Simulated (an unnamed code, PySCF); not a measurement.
Gas-phase reaction (SMILES): COB(N)N + N (NH3) -> NB(N)N + CO (CH4O) [methanol]; ammonia cleaves one B-O bond, a model of a ligand-exchange step.

Structures are relaxed separately at B3LYP-D3(BJ)/def2-TZVP in the unnamed code, one conformer each, not searched for the lowest. Correlated levels leave the core frozen unless marked. Spin-orbit coupling is left out. No relativistic terms. Basis-set limits of correlation are two-point, X^-3; Hartree-Fock from the larger set. [CCSD(T)-MP2]/basis is that difference in the basis named. Thermal terms are rigid-rotor harmonic-oscillator values from B3LYP-D3(BJ) frequencies (unnamed code or PySCF) at 298.15 K and 1 atm. 1 Eh = 627.5095 kcal/mol.

```json
[
 {"species": "COB(N)N", "E, RI-MP2/CBS(aug-cc-pVTZ,aug-cc-pVQZ)+[CCSD(T)-MP2]/aug-cc-pVTZ (unnamed code) (Eh)": "-251.76388", "E, r2SCAN-D4/def2-TZVPD (unnamed code + dftd4) (Eh)": "-251.98846", "H - E (Eh)": "0.10798"},
 {"species": "N (NH3)", "E, RI-MP2/CBS(aug-cc-pVTZ,aug-cc-pVQZ)+[CCSD(T)-MP2]/aug-cc-pVTZ (unnamed code) (Eh)": "-56.50756", "E, r2SCAN-D4/def2-TZVPD (unnamed code + dftd4) (Eh)": "-56.54744", "H - E (Eh)": "0.03799"},
 {"species": "NB(N)N", "E, RI-MP2/CBS(aug-cc-pVTZ,aug-cc-pVQZ)+[CCSD(T)-MP2]/aug-cc-pVTZ (unnamed code) (Eh)": "-192.64057", "E, r2SCAN-D4/def2-TZVPD (unnamed code + dftd4) (Eh)": "-192.81492", "H - E (Eh)": "0.09030"},
 {"species": "CO (CH4O)", "E, RI-MP2/CBS(aug-cc-pVTZ,aug-cc-pVQZ)+[CCSD(T)-MP2]/aug-cc-pVTZ (unnamed code) (Eh)": "-115.61566", "E, r2SCAN-D4/def2-TZVPD (unnamed code + dftd4) (Eh)": "-115.70530", "H - E (Eh)": "0.05533"}
]
```

Task: Work out ΔE and ΔH at 298.15 K at the first level, then ΔH at the second.

Result: 
1. ΔE = [(-192.64057) + (-115.61566)] - [(-251.76388) + (-56.50756)] = 0.01521 Eh = 9.5 kcal/mol at RI-MP2/CBS(aug-cc-pVTZ,aug-cc-pVQZ)+[CCSD(T)-MP2]/aug-cc-pVTZ.
2. The terms H - E add up to -0.00034 Eh, so ΔH = (0.01521 + (-0.00034))×627.5095 = 9.3 kcal/mol.
3. At r2SCAN-D4/def2-TZVPD the same steps give ΔE = 9.8 and ΔH = 9.6 kcal/mol, a shift of +0.3 from the first level.
4. These values are not checked against measurement here, since the tables used lack a sound gas-phase enthalpy of formation for at least one species.
